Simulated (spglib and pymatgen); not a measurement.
```cif
data_F18Y6
_chemical_formula_sum 'Y6 F18'
_space_group_name_H-M_alt 'P-3c1'
_space_group_IT_number 165
_space_group_name_Hall '-P 3 2"c'
_cell_length_a 6.75934
_cell_length_b 6.75934
_cell_length_c 6.94432
_cell_angle_alpha 90.000
_cell_angle_beta 90.000
_cell_angle_gamma 120.000
loop_
_atom_site_label
_atom_site_type_symbol
_atom_site_symmetry_multiplicity
_atom_site_Wyckoff_symbol
_atom_site_fract_x
_atom_site_fract_y
_atom_site_fract_z
_atom_site_occupancy
Y1 Y 6 f 0.34549 0.34549 0.75000 1
F1 F 12 g 0.37372 0.30688 0.07888 1
F2 F 4 d 0.33333 0.66667 0.18201 1
F3 F 2 a 0.00000 0.00000 0.25000 1
```

Problem. Treat the ions as point charges Y +3, F -1: what are the Madelung potentials and the lattice sum per formula unit?

Solution. Ewald energy -59.10 eV per YF3 (-5703 kJ/mol). Potentials: Y (6f) -28.88 V, F (12g) 10.32 V, F (4d) 11.08 V, F (2a) 10.57 V (zero of potential: the cell average). This is the point-charge term alone, without repulsion, polarisation or covalency.

Structure: Materials Project mp-1191736, relaxed with DFT. Analysis: spglib and pymatgen, 0.01 Å.
